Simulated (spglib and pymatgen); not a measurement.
This cell was written in a non-standard basis with a shifted origin.

```yaml
crystal:
  lattice:
    - [4.22752, 4.22752, 0.00000]
    - [0.00000, 4.22752, -4.22752]
    - [0.00000, 0.00000, 4.22752]
  atoms:
    - { symbol: Ga, position: [0.79433, 0.33299, 0.10643] }
    - { symbol: Ga, position: [0.29433, 0.83299, 0.10643] }
    - { symbol: Ga, position: [0.29433, 0.33299, 0.10643] }
    - { symbol: Ho, position: [0.79433, 0.83299, 0.10643] }
```

### Question
Reduce this cell to its standard setting and name the space group.

### Answer
Cubic, point group m-3m, Pearson symbol cP4, Cu3Au type structure; the primitive cell holds 4 atoms. Sites, in one of the equivalent choices of origin:

Space group Pm-3m (No. 221); a = b = c = 4.228 Å, α = β = γ = 90.00°

| atom | site | symmetry | x | y | z |
|---|---|---|---|---|---|
| Ho | 1a | m-3m | 0.0000 | 0.0000 | 0.0000 |
| Ga | 3c | 4/mm.m | 0.0000 | 0.5000 | 0.5000 |

Coordinates from mp-2688 of the Materials Project (computed, not measured). By spglib and pymatgen, symprec 0.01 Å.
